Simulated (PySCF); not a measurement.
Calculation: B3LYP-D3(BJ)/def2-TZVP // PBE0-D4/def2-TZVP (PySCF 2.14.0). Gas-phase values, no solvent. One relaxed conformer stands for a flexible species; it need not be the lowest. B3LYP has the VWN-RPA correlation part, as in Gaussian. Excitations are Tamm–Dancoff values on a coarser integration grid. The basis has no diffuse functions, so Rydberg states are missing or too high.

Reference species (SMILES): `O[SiH2]OC` (C–O–Si–O torsion -164°, O–Si–O–H torsion 56°) (neutral, multiplicity 1).

```
Item                   Value
-------------------  -------
T1 excitation (TDA)  6.91 eV
S1 excitation (TDA)  7.15 eV
```

Changed species: `O[SiH2]O` (H–O–Si–O torsion -66°, O–Si–O–H torsion -66°) (X = hydroxy; the reference has X = methoxy).

Question: What does the change do to the T1 excitation (TDA) and S1 excitation (TDA)?

Answer: the T1 excitation (TDA) rises by 0.45 eV, to 7.36 eV; the S1 excitation (TDA) rises by 0.56 eV, to 7.71 eV.
